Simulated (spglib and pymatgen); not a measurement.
Space group Imma (No. 74); a = 4.7403 Å, b = 7.7295 Å, c = 7.6608 Å, α = β = γ = 90.00°

```tsv
atom	site	symmetry	x	y	z
Sr	4e	mm2	0.0000	0.2500	0.0535
Zn	8h	m..	0.0000	0.0689	0.6636
```

Expand the sites to the full conventional cell.

12 atoms, in fractional coordinates:

```csv
atom,x,y,z
Sr,0.0000,0.2500,0.0535
Sr,0.0000,0.7500,0.9465
Sr,0.5000,0.2500,0.4465
Sr,0.5000,0.7500,0.5535
Zn,0.0000,0.0689,0.6636
Zn,0.0000,0.4311,0.6636
Zn,0.0000,0.5689,0.3364
Zn,0.0000,0.9311,0.3364
Zn,0.5000,0.0689,0.8364
Zn,0.5000,0.4311,0.8364
Zn,0.5000,0.5689,0.1636
Zn,0.5000,0.9311,0.1636
```

Coordinates from mp-569426 of the Materials Project (computed, not measured). Analysis: spglib and pymatgen, 0.01 Å.
